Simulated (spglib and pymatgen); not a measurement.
Space group Immm (No. 71); a = 3.9519 Å, b = 5.5653 Å, c = 19.7034 Å, α = 90.00°, β = 90.00°, γ = 90.00°

```json
[
 {"atom": "Na", "site": "4i", "symmetry": "mm2", "x": "0.0000", "y": "0.0000", "z": "0.4005"},
 {"atom": "Na", "site": "4i", "symmetry": "mm2", "x": "0.0000", "y": "0.0000", "z": "0.2001"},
 {"atom": "Ag", "site": "2a", "symmetry": "mmm", "x": "0.0000", "y": "0.0000", "z": "0.0000"},
 {"atom": "Cl", "site": "4j", "symmetry": "mm2", "x": "0.0000", "y": "0.5000", "z": "0.1996"},
 {"atom": "Cl", "site": "4j", "symmetry": "mm2", "x": "0.5000", "y": "0.0000", "z": "0.0998"},
 {"atom": "Cl", "site": "2d", "symmetry": "mmm", "x": "0.0000", "y": "0.5000", "z": "0.0000"}
]
```

The cell is strained by -2 % along [010]; perpendicular directions and fractional coordinates are kept.

Q: What space group results, and how do the sites split?

A: Orthorhombic, point group mmm (order 8, from 8), Pearson symbol oI20. (No energy is implied.) Sites in one of the equivalent settings:

Space group Immm (No. 71); a = 3.9519 Å, b = 5.4540 Å, c = 19.7034 Å, α = β = γ = 90.00°

| atom | site | symmetry | x | y | z |
|---|---|---|---|---|---|
| Na | 4i | mm2 | 0.0000 | 0.0000 | 0.4005 |
| Na | 4i | mm2 | 0.0000 | 0.0000 | 0.2001 |
| Ag | 2a | mmm | 0.0000 | 0.0000 | 0.0000 |
| Cl | 4j | mm2 | 0.0000 | 0.5000 | 0.1996 |
| Cl | 4j | mm2 | 0.5000 | 0.0000 | 0.0998 |
| Cl | 2d | mmm | 0.0000 | 0.5000 | 0.0000 |

The structure is the DFT-relaxed one (GGA, GGA+U or r2SCAN) of Materials Project entry mp-1221198. Analysis: spglib and pymatgen, 0.01 Å.
